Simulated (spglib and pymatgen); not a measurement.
## La$_{2}$H$_{5}$: a form to analyse

```yaml
crystal:
  lattice:
    - [-2.79171, 2.79171, 5.66711]
    - [2.79171, -2.79171, 5.66711]
    - [2.79171, 2.79171, -5.66711]
  atoms:
    - { symbol: La, position: [0.50419, 0.00419, 0.50000] }
    - { symbol: La, position: [0.75419, 0.75419, 0.00000] }
    - { symbol: La, position: [0.24581, 0.24581, 0.00000] }
    - { symbol: La, position: [0.99581, 0.49581, 0.50000] }
    - { symbol: H, position: [0.60581, 0.62500, 0.48081] }
    - { symbol: H, position: [0.37500, 0.39419, 0.51919] }
    - { symbol: H, position: [0.14419, 0.12500, 0.51919] }
    - { symbol: H, position: [0.87500, 0.85581, 0.48081] }
    - { symbol: H, position: [0.14419, 0.62500, 0.01919] }
    - { symbol: H, position: [0.37500, 0.85581, 0.98081] }
    - { symbol: H, position: [0.60581, 0.12500, 0.98081] }
    - { symbol: H, position: [0.87500, 0.39419, 0.01919] }
    - { symbol: H, position: [0.75000, 0.25000, 0.50000] }
    - { symbol: H, position: [0.00000, 0.00000, 0.00000] }
```

**Question.** Write the same structure as an XYZ file.

**Answer.** 
```xyz
14
Lattice="-2.7917 2.7917 5.6671 2.7917 -2.7917 5.6671 2.7917 2.7917 -5.6671" Properties=species:S:1:pos:R:3 pbc="T T T"
La     0.0000     2.7917     0.0475
La     0.0000     0.0000     8.5482
La     0.0000     0.0000     2.7861
La     0.0000     2.7917     5.6196
H      1.3959     1.2887     4.2503
H      1.5030     1.3959     1.4168
H      1.3959     1.5030    -1.4168
H      1.2887     1.3959     7.0839
H      1.3959    -1.2887     4.2503
H      4.0804     1.3959     1.4168
H      1.3959     4.0804    -1.4168
H     -1.2887     1.3959     7.0839
H      0.0000     2.7917     2.8336
H      0.0000     0.0000     0.0000
```

Structure: Materials Project mp-1104116, relaxed with DFT. (spglib and pymatgen; tolerance 0.01 Å.)
